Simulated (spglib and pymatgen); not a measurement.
```cif
data_Bi8Cu4K4S16
_chemical_formula_sum 'K4 Cu4 Bi8 S16'
_space_group_name_H-M_alt 'Cmc21'
_space_group_IT_number 36
_space_group_name_Hall 'C 2c -2'
_cell_length_a 4.04506
_cell_length_b 13.94676
_cell_length_c 14.44453
_cell_angle_alpha 90.000
_cell_angle_beta 90.000
_cell_angle_gamma 90.000
loop_
_space_group_symop_operation_xyz
  'x, y, z'
  '-x, -y, z+1/2'
  '-x, y, z'
  'x, -y, z+1/2'
  'x+1/2, y+1/2, z'
  '-x+1/2, -y+1/2, z+1/2'
  '-x+1/2, y+1/2, z'
  'x+1/2, -y+1/2, z+1/2'
loop_
_atom_site_label
_atom_site_type_symbol
_atom_site_symmetry_multiplicity
_atom_site_Wyckoff_symbol
_atom_site_fract_x
_atom_site_fract_y
_atom_site_fract_z
_atom_site_occupancy
K1 K 4 a 0.00000 0.11176 0.00627 1
Cu1 Cu 4 a 0.00000 0.14654 0.47526 1
Bi1 Bi 4 a 0.00000 0.65093 0.29555 1
Bi2 Bi 4 a 0.00000 0.38234 0.17886 1
S1 S 4 a 0.00000 0.01714 0.22571 1
S2 S 4 a 0.00000 0.57124 0.49801 1
S3 S 4 a 0.00000 0.26790 0.36148 1
S4 S 4 a 0.00000 0.74823 0.13317 1
```

Problem. How many optical modes are there at Γ, of which symmetry, and which show in IR and Raman spectra?

Solution. Point group mm2, 16 atoms in the primitive cell, 48 modes. Γ = 16A1 + 8A2 + 8B1 + 16B2. Acoustic: A1 + B1 + B2. IR active: 15A1 + 7B1 + 15B2. Raman active: 15A1 + 8A2 + 7B1 + 15B2. Silent: none. (Labels as in phonopy's character tables, standard setting.)

The structure is the DFT-relaxed one (GGA, GGA+U or r2SCAN) of Materials Project entry mp-558063. Worked out with spglib and pymatgen to 0.01 Å.
